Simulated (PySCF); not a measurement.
Gas-phase reaction: borazine + 3 H2BNH2 = 3 N2H2 + 6 BH2

Method: PySCF energies plus ideal-gas RRHO corrections (1 bar). S°(298 K) at PBE0/def2-TZVP differs from the NASA 1993 table for BH2 (+14 J/mol/K); whether the harmonic model or the table's entry is off was not settled. † marks an energy on the PBE0/def2-TZVP geometry and frequencies; other levels use their own. 6-31G* has spherical d functions here. Open shells (unrestricted): BH2 (multiplicity 2); the rest are closed-shell singlets. B3LYP is the form with VWN-RPA correlation. H2BNH2: computed as isolated molecules; such fragments, hydroxides, amides, oligomers or adducts are transient or little studied in the gas. The harmonic model lacks anharmonicity and excited electronic states, which grow with temperature; levels with a mode under 35 cm⁻¹ are left out.

ΔH° and ΔS° at 298 K: B3LYP/6-31G* 3209 kJ, 847 J/K; B3LYP/def2-TZVP† 3211 kJ, 846 J/K; BLYP/def2-TZVP† 3128 kJ, 846 J/K; PBE/def2-SVP 3332 kJ, 847 J/K; PBE0/def2-SVP† 3366 kJ, 846 J/K.

Problem. With the heat capacities included, give log10 K (1 bar) at 500, 1000, 1200, 1800, 2000 K from B3LYP/6-31G*, B3LYP/def2-TZVP†, BLYP/def2-TZVP†, PBE/def2-SVP, PBE0/def2-SVP†.

Solution. 
```json
[
 {"T (K)": "500", "B3LYP/6-31G*": "-290.7", "B3LYP/def2-TZVP†": "-290.9", "BLYP/def2-TZVP†": "-282.3", "PBE/def2-SVP": "-303.5", "PBE0/def2-SVP†": "-307.1"},
 {"T (K)": "1000", "B3LYP/6-31G*": "-122.9", "B3LYP/def2-TZVP†": "-123.0", "BLYP/def2-TZVP†": "-118.7", "PBE/def2-SVP": "-129.4", "PBE0/def2-SVP†": "-131.1"},
 {"T (K)": "1200", "B3LYP/6-31G*": "-95.1", "B3LYP/def2-TZVP†": "-95.1", "BLYP/def2-TZVP†": "-91.5", "PBE/def2-SVP": "-100.5", "PBE0/def2-SVP†": "-101.9"},
 {"T (K)": "1800", "B3LYP/6-31G*": "-49.0", "B3LYP/def2-TZVP†": "-49.0", "BLYP/def2-TZVP†": "-46.6", "PBE/def2-SVP": "-52.6", "PBE0/def2-SVP†": "-53.5"},
 {"T (K)": "2000", "B3LYP/6-31G*": "-39.9", "B3LYP/def2-TZVP†": "-39.9", "BLYP/def2-TZVP†": "-37.7", "PBE/def2-SVP": "-43.2", "PBE0/def2-SVP†": "-44.0"}
]
```
